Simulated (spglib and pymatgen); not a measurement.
Space group P4/ncc, origin choice 1 (No. 130); a = 6.856 Å, b = 6.856 Å, c = 5.653 Å, α = 90.00°, β = 90.00°, γ = 90.00°

| atom | site | symmetry | x | y | z |
|---|---|---|---|---|---|
| Zr | 8f | ..2 | 0.3389 | 0.3389 | 0.2500 |
| Fe | 4c | 4.. | 0.5000 | 0.0000 | 0.0142 |
| H | 4b | -4.. | 0.0000 | 0.0000 | 0.0000 |
| H | 16g | 1 | 0.2879 | 0.0838 | 0.0693 |

Do the factor-group analysis of the Γ-point phonons.

Point group 4/mmm, 32 atoms in the primitive cell, 96 modes. Γ = 5A1g + 6A2g + 6B1g + 5B2g + 13Eg + 6A1u + 7A2u + 5B1u + 4B2u + 13Eu. Acoustic: A2u + Eu. IR active: 6A2u + 12Eu. Raman active: 5A1g + 6B1g + 5B2g + 13Eg. Silent: 6A2g + 6A1u + 5B1u + 4B2u. (Labels as in phonopy's character tables, standard setting.)

State what symmetry allows for the dielectric, piezoelectric and elastic tensors.

Point group: 4/mmm
Centre of inversion: yes
Chiral (Sohncke) group: no
Spontaneous polarisation: forbidden
Dielectric tensor: 2 independent; non-zero ε11, ε22, ε33
Piezoelectric tensor: all zero
Elastic tensor: 6 independent; non-zero C11, C12, C13, C22, C23, C33, C44, C55, C66

(Cartesian frame: a along x, b in the xy plane; Voigt indices.)

Coordinates from mp-643907 of the Materials Project (computed, not measured). Analysis: spglib and pymatgen, 0.01 Å.
